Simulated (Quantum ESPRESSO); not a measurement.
```
Rb3YBr6
1.0
    0.00000     6.05595     6.05595
    6.05595     0.00000     6.05595
    6.05595     6.05595     0.00000
Rb Y Br
3 1 6
Cartesian
  9.08393   9.08393   9.08393
  3.02798   3.02798   3.02798
  6.05595   6.05595   6.05595
  0.00000   0.00000   0.00000
  2.79422   6.05595   6.05595
  9.31769   6.05595   6.05595
  6.05595   2.79422   6.05595
  6.05595   9.31769   6.05596
  6.05595   6.05595   2.79422
  6.05595   6.05595   9.31769
```
The geometry is a computed Materials Project entry, not a measured one. It is Rb3YBr6 in Fm-3m; whether this form has been observed was not checked. Stability against distortions was not tested. The run has no spin polarisation.

A lattice sum over point charges, one formal value an element (Rb +1, Y +3, Br -1), with no Sternheimer factor, costs far less than a self-consistent run. Taken along the main axis of each site's self-consistent tensor, it gives:

| site | V along that axis, point charges (a.u.) |
|---|---|
| Br (atoms 5, 6, 7, 8, 9, 10) | 0.035 |

Problem. How do the values of a PBE PAW density (pw.x of a modified build of Quantum ESPRESSO, JTH datasets) with the all-electron reconstruction of Petrilli and co-workers compare?

Solution. 
```json
[
 {"site": "Br", "Vzz, PAW (a.u.)": "0.743", "PAW over point charges": "21"}
]
```
  Cores are frozen. Against all-electron runs on small test molecules, this scheme's |Vzz| missed by −5 % on Br.
